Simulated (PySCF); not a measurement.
Level of theory: PBE-D3(BJ)/def2-TZVP // r2SCAN-D4/def2-SVP run with PySCF. Gas-phase values, no solvent. One relaxed conformer stands for a flexible species; it need not be the lowest. 

Reference species: [Nb(F)3(OH)2] (neutral, multiplicity 1).

```yaml
HOMO–LUMO gap: 5.22 eV
coordination_number: 5
HOMO: -8.49 eV
charge on the central atom (Mulliken): 1.77 e
```

Changed species: [Nb(OH)5] (5 of 5 F replaced by OH; the reference has 2 of 5 F replaced by OH).

### Question
Predict the effect on the HOMO–LUMO gap, coordination number, HOMO and charge on the central atom (Mulliken).

### Answer
the HOMO–LUMO gap decreases by 0.71 eV, to 4.51 eV; the coordination number stays essentially unchanged; the HOMO goes up by 1.57 eV, to -6.92 eV; the charge on the central atom (Mulliken) decreases by 0.10 e, to 1.67 e.
